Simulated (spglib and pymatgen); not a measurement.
## Ga(Bi3O5)4: one structure

```cif
data_Bi24Ga2O40
_chemical_formula_sum 'Ga2 Bi24 O40'
_space_group_name_H-M_alt 'I23'
_space_group_IT_number 197
_space_group_name_Hall 'I 2 2 3'
_cell_length_a 10.24045
_cell_length_b 10.24045
_cell_length_c 10.24045
_cell_angle_alpha 90.000
_cell_angle_beta 90.000
_cell_angle_gamma 90.000
loop_
_atom_site_label
_atom_site_type_symbol
_atom_site_symmetry_multiplicity
_atom_site_Wyckoff_symbol
_atom_site_fract_x
_atom_site_fract_y
_atom_site_fract_z
_atom_site_occupancy
Ga1 Ga 2 a 0.00000 0.00000 0.00000 1
Bi1 Bi 24 f 0.01085 0.17556 0.31635 1
O1 O 24 f 0.13115 0.25105 0.48789 1
O2 O 8 c 0.39323 0.39323 0.39323 1
O3 O 8 c 0.19188 0.19188 0.19188 1
```

Which lines does a powder of this crystal give with Cu Kα radiation (λ = 1.54184 Å)?

Simulated powder pattern, Cu Kα, λ = 1.54184 Å (kinematic, ideal powder, no thermal factors, no anomalous dispersion; the 30 strongest lines at most, above 1 %, up to 2θ = 90°):

| 2θ (°) | I/Imax (%) | hkl |
|---|---|---|
| 17.32 | 2.2 | (200) |
| 21.25 | 2.4 | (211) |
| 24.59 | 22 | (220) |
| 27.54 | 100 | (310)+(301) |
| 30.23 | 23 | (222) |
| 32.72 | 68 | (321)+(312) |
| 35.05 | 3.2 | (400) |
| 37.25 | 7.4 | (330)+(411) |
| 39.35 | 10 | (402)+(420) |
| 41.35 | 13 | (332) |
| 43.28 | 10 | (422) |
| 45.15 | 14 | (413)+(510) |
| 48.70 | 6.4 | (521)+(512) |
| 52.08 | 44 | (503)+(433) |
| 53.70 | 18 | (600)+(442) |
| 55.30 | 30 | (532)+(611) |
| 59.92 | 3.0 | (622) |
| 61.41 | 21 | (631)+(613) |
| 64.33 | 9.6 | (534)+(543) |
| 67.17 | 6.0 | (633)+(721) |
| 68.58 | 2.6 | (624)+(642) |
| 72.71 | 5.5 | (723)+(651) |
| 75.41 | 2.5 | (714)+(811) |
| 78.08 | 17 | (635)+(653) |
| 79.40 | 15 | (660)+(822) |
| 80.72 | 13 | (813)+(831) |
| 83.34 | 3.2 | (725)+(752) |
| 85.95 | 3.9 | (910)+(901) |
| 87.26 | 4.7 | (842)+(824) |
| 88.56 | 6.7 | (921)+(655) |

The structure is the DFT-relaxed one (GGA, GGA+U or r2SCAN) of Materials Project entry mp-28632. By spglib and pymatgen, symprec 0.01 Å.
